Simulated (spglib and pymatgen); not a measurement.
**Ba₂LuB₂ClO₆ in P2₁/m**

```cif
data_B4Ba4Cl2Lu2O12
_chemical_formula_sum 'Ba4 Lu2 B4 Cl2 O12'
_space_group_name_H-M_alt 'P21/m'
_space_group_IT_number 11
_space_group_name_Hall '-P 2yb'
_cell_length_a 6.42516
_cell_length_b 5.31154
_cell_length_c 11.38393
_cell_angle_alpha 90.000
_cell_angle_beta 96.009
_cell_angle_gamma 90.000
loop_
_atom_site_label
_atom_site_type_symbol
_atom_site_symmetry_multiplicity
_atom_site_Wyckoff_symbol
_atom_site_fract_x
_atom_site_fract_y
_atom_site_fract_z
_atom_site_occupancy
Ba1 Ba 2 e 0.34330 0.25000 0.07930 1
Ba2 Ba 2 e 0.09460 0.25000 0.70360 1
Lu1 Lu 2 e 0.34700 0.25000 0.41610 1
B1 B 2 e 0.78940 0.25000 0.43120 1
B2 B 2 e 0.37490 0.75000 0.23090 1
Cl1 Cl 2 e 0.85190 0.25000 0.08860 1
O1 O 4 f 0.29100 0.51990 0.26800 1
O2 O 2 e 0.51780 0.75000 0.14760 1
O3 O 4 f 0.66980 0.02880 0.43690 1
O4 O 2 e 0.00410 0.75000 0.58730 1
```

### Question
Do the factor-group analysis of the Γ-point phonons.

### Answer
Point group 2/m, 24 atoms in the primitive cell, 72 modes. Γ = 22Ag + 14Bg + 14Au + 22Bu. Acoustic: Au + 2Bu. IR active: 13Au + 20Bu. Raman active: 22Ag + 14Bg. Silent: none. (Labels as in phonopy's character tables, standard setting.)

Structure: Materials Project mp-1228639, relaxed with DFT. By spglib and pymatgen, symprec 0.01 Å.
